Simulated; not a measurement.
# The 1T-GeClBr bilayer (AA) between two gates, part 2 of 2

Aim: screening and gap of the neutral 1T-GeClBr bilayer (AA) between oppositely charged gates.

Plane-wave DFT, r2SCAN-D4, built-in PAW.

So far, gap on the k-mesh (eV): step 2 (relaxation) 2.60; step 3 (band structure, k-mesh 30×30×1, displacement field 0) 2.60; step 4 (band structure, k-mesh 30×30×1, displacement field 1.81 V/nm) 2.30; step 5 (band structure, k-mesh 30×30×1, displacement field -1.81 V/nm) 2.78; step 6 (band structure, k-mesh 30×30×1, displacement field 3.62 V/nm) 2.00.

## (7) Gated layer, displacement field -3.62 V/nm (continued)

The density of states has structure finer than the step of the table below, so its rows give means over 0.1 eV, whole bins alone (the curve runs from -3 to 2.39 eV). Peaks (eV: height): -1.78: 17.9, -1.43: 13.1, 2.35: 7.65.

Table of density of states by energy, zero at the Fermi level of the run, which the smearing sets inside the gap; means over each step:

```tsv
energy (eV)	density of states (states/eV a cell)
-2.9	6.83
-2.8	3.51
-2.7	2.44
-2.6	1.70
-2.5	0
-2.4	0
-2.3	0.470
-2.2	1.50
-2.1	1.88
-2.0	2.43
-1.9	4.63
-1.8	9.92
-1.7	4.12
-1.6	2.89
-1.5	4.91
-1.4	7.34
-1.3	0
-1.2	0
-1.1	0
-1.0	0
-0.9	0
-0.8	0
-0.7	0
-0.6	0
-0.5	0
-0.4	0
-0.3	0
-0.2	0
-0.1	0
0.0	0
0.1	0
0.2	0
0.3	0
0.4	0
0.5	0
0.6	0
0.7	0
0.8	0
0.9	0
1.0	0
1.1	0
1.2	0.111
1.3	0.222
1.4	0.253
1.5	0.317
1.6	0.584
1.7	0.738
1.8	1.12
1.9	1.70
2.0	2.15
2.1	3.34
2.2	3.26
2.3	3.62
```

The gap, the smaller of path and mesh, is 2.560 eV.

## (8) Gated layer, displacement field 5.43 V/nm

Input file input.yaml:

```yaml
crystal:
  lattice:
    - [3.9569427701, 0.0, 0.0]
    - [-1.978471385, 3.4268129602, 0.0]
    - [0.0, 0.0, 47.7869944595]
  atoms:
    - { symbol: Br, position: [0.6666666667, 0.3333333333, 0.402829268] }
    - { symbol: Ge, position: [0.0, 0.0, 0.43745346] }
    - { symbol: Cl, position: [0.3333333333, 0.6666666667, 0.4676564155] }
    - { symbol: Br, position: [0.6666666667, 0.3333333333, 0.5323344003] }
    - { symbol: Ge, position: [0.0, 0.0, 0.5669239966] }
    - { symbol: Cl, position: [0.3333333333, 0.6666666667, 0.597170732] }
  periodic: [true, true, false]
  symmetry: { detect: true }
kpoints:
  mp_grid: { grid: [30, 30, 1] }
  band_path:
    path: [[0, 0, 0], [0.5, 0, 0], [0.33333333, 0.33333333, 0], [0, 0, 0]]
    npoints: 16
hamiltonian:
  xc: r2scan
  dispersion: d4
scf:
  occupations: { method: fermi_dirac, width: 0.05 }
  convergence: { dr2_threshold: 1.0e-10 }
output:
  forces: true
  eigenvalues: true
  dos: { projected: true, e_range: [-3, 3], de: 0.01 }
  write_potential: true
  write_density: true
  volumetric_format: npy
  elf: true
external_charges:
  - { charge: 0, barrier: 10, axis: 3, height: 31.537, sigma: 0.25 }
  - { charge: -0.040679, axis: 3, height: 33.037, sigma: 0.42 }
  - { charge: 0, barrier: 10, axis: 3, height: 16.25, sigma: 0.25 }
  - { charge: 0.040679, axis: 3, height: 14.75, sigma: 0.42 }
```

Launch:

```bash
dft run input.yaml --threads 4 --pin off --max-ram 12288MiB --backend cpu --events-out ev --progress --plain --runs-dir out
```

It took 3.5 min on 4 threads of Arm Neoverse V1, shared host; peak memory 3.2 GiB.

Running mean over a fixed 2.5 Å (it still follows the layers) of the planar mean; beyond a gate it holds the 10 eV model barrier. Table of electron's electrostatic potential energy less the Fermi level by z:

```tsv
z (Å)	electron's electrostatic potential energy less the Fermi level (eV)
4	12.7
5	12.7
6	12.7
7	12.7
8	12.7
9	12.7
10	12.7
11	12.7
12	12.7
13	12.7
14	12.7
15	12.5
16	9.36
17	5.72
18	0.957
19	-2.77
20	-5.73
21	-4.57
22	-3.48
23	0.441
24	2.11
25	-1.08
26	-4.25
27	-3.49
28	-2.93
29	1.08
30	5.20
31	10.0
32	14.6
33	18.0
34	18.3
35	18.3
36	18.3
37	18.3
38	18.3
39	18.3
40	18.3
41	18.3
42	18.3
43	18.3
44	18.3
```

The gap, the smaller of path and mesh, is 1.697 eV.

## (9) The series together

This step: plane-wave DFT, r2SCAN-D4, built-in PAW; response to a displacement field between two gates.

The potential behind each gate is read from every run and counted from the uncharged case.

Numbers from this step:

* electrostatic distance between the gates: 9.326 Å
* geometric distance between the gates: 18.29 Å

Electron's potential behind the upper gate less behind the lower, less the value without field. Table of step of the electron's potential energy between the gates by displacement field D/eps0:

```tsv
displacement field D/eps0 (V/nm)	step of the electron's potential energy between the gates (eV)
-3.62	-3.38
-1.81	-1.69
0.00	0
1.81	1.69
3.62	3.37
5.43	5.06
```

The smaller of the gaps on the path and on the k-mesh, counted as 0 under 0.03 eV. Gap against displacement field D/eps0:

```tsv
displacement field D/eps0 (V/nm)	gap (eV)
-3.62	2.56
-1.81	2.78
0.00	2.60
1.81	2.30
3.62	2.00
5.43	1.70
```

By hand: 5.43 V/nm over the 18.29 Å between the sheets would give 9.93 V in vacuum; the run has 5.06 V, as over 9.32 Å.

## (10) A changed input: scf.lower_state_search = "light"

This step: plane-wave DFT, r2SCAN-D4, built-in PAW.

A run with a changed input: it repeats the earlier run at 1.81 V/nm with scf.lower_state_search to light.

input.yaml, the sections that differ from step 8:

```yaml
scf:
  occupations: { method: fermi_dirac, width: 0.05 }
  convergence: { dr2_threshold: 1.0e-10 }
  lower_state_search: light
output:
  forces: true
  eigenvalues: true
  write_potential: true
  write_density: true
  volumetric_format: npy
external_charges:
  - { charge: 0, barrier: 10, axis: 3, height: 31.537, sigma: 0.25 }
  - { charge: -0.01356, axis: 3, height: 33.037, sigma: 0.42 }
  - { charge: 0, barrier: 10, axis: 3, height: 16.25, sigma: 0.25 }
  - { charge: 0.01356, axis: 3, height: 14.75, sigma: 0.42 }
# crystal, kpoints, hamiltonian: as in step 8
```

Run time: 3.2 min. Hardware: 4 threads; peak memory 3.2 GiB; 13 min of CPU time.

Numbers from this step:

- gap on the k-mesh: 2.301 eV
- gap along the path: 2.301 eV
- smallest direct gap along the path: 2.663 eV
- gap, the smaller of path and mesh: 2.301 eV
- potential beyond the upper barrier and gate, less the barrier, from the Fermi level: 6.608 eV

The electronic bands at the labelled points (eV, zero at the Fermi level of the run, which the smearing sets inside the gap):

```tsv
point	band 25	band 26	band 27	band 28	band 29	band 30	band 31	band 32
Γ	-2.52	-2.52	-2.37	-1.60	1.06	1.67	2.25	2.25
halfway	-2.91	-2.66	-1.95	-1.33	1.77	2.42	2.74	2.84
M	-3.02	-2.81	-2.40	-1.83	2.00	2.62	3.03	3.29
halfway	-3.05	-2.94	-2.05	-1.46	2.53	2.87	3.14	3.35
K	-3.05	-2.96	-1.89	-1.26	2.75	2.97	3.38	3.45
halfway	-2.98	-2.79	-1.84	-1.25	2.22	2.50	2.84	2.95
Γ	-2.52	-2.52	-2.37	-1.60	1.06	1.67	2.25	2.25
```

Force by atom:

```tsv
atom	x (eV/Å)	y (eV/Å)	z (eV/Å)	size
Br1	0.0000	0.0000	-0.0222	0.0222
Ge2	0.0000	0.0000	0.0845	0.0845
Cl3	0.0000	0.0000	-0.0417	0.0417
Br4	0.0000	0.0000	-0.0394	0.0394
Ge5	0.0000	0.0000	0.0805	0.0805
Cl6	0.0000	0.0000	-0.0512	0.0512
```

```tsv
quantity	this run	earlier run	difference
gap along the path (eV)	2.301	2.301	0
smallest direct gap along the path (eV)	2.663	2.663	0
gap on the k-mesh (eV)	2.301	2.301	0
potential beyond the upper barrier and gate, less the barrier, from the Fermi level (eV)	6.608	6.608	0
```

Nothing in the table moves by 0.01 in its unit.

## (11) Summary of results

| Item | Value |
| --- | --- |
| gap with uncharged gates | 2.60 eV |
| electrostatic distance between the gates | 9.33 Å |
| geometric distance between the gates | 18.3 Å |
| gap at 5.43 V/nm | 1.70 eV |

What this shows: The gap goes from 2.60 to 1.70 eV at 5.4 V/nm. The layers screen the field: the voltage is that of a vacuum gap 9.0 Å narrower than the real distance. The gates are charged sheets behind model barriers, not atoms. Gaps are the smaller of those on the path and on the mesh; band edges between these points would make them smaller still. Spin-orbit coupling is left out.

[Logs are printed without paths, hosts, clocks, repeated set-up lines and the standing remarks that a program may print on its own settings, such as how far it seeks lower states.]

[Hosts, paths, dates, database ids (printed as entryN), source tags and the programs' standing remarks are cut or masked in the printed files.]

[Maps of the electrostatic potential energy from the program leave out the sawtooth potential of an applied field or a dipole correction, so their vacuum need not be flat; planar profiles and work functions include it.]
